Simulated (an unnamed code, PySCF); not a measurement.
C2H2, SMILES `[C]=C` (excited triplet) (charge 0, multiplicity 3). This triplet is an excited state, 2.06 eV above the relaxed singlet at the level B3LYP-D3(BJ)/def2-TZVP (PySCF).

Z-matrix (Å, degrees):
```
C
C 1 1.3090
H 1 1.0913 2 121.26
H 1 1.0913 3 117.48 2 180.00
```
Charge 0, spin multiplicity 3.

Problem. Give the natural occupations of the active orbitals, the CASSCF energy and the corrected energy for the unnamed code with frozen-core fic-MRCISD+Q@CASSCF(10e,10o)/cc-pVTZ // B3LYP-D3(BJ)/def2-TZVP.

Solution. 
| Property | Result |
|---|---|
| natural occupations | 1.98, 1.97, 1.97, 1.89, 1.00, 1.00, 0.11, 0.02, 0.02, 0.02 |
| CASSCF energy | -76.8560 Ha |
| corrected energy | -77.0433 Ha |
| weight of the reference | 0.945 |
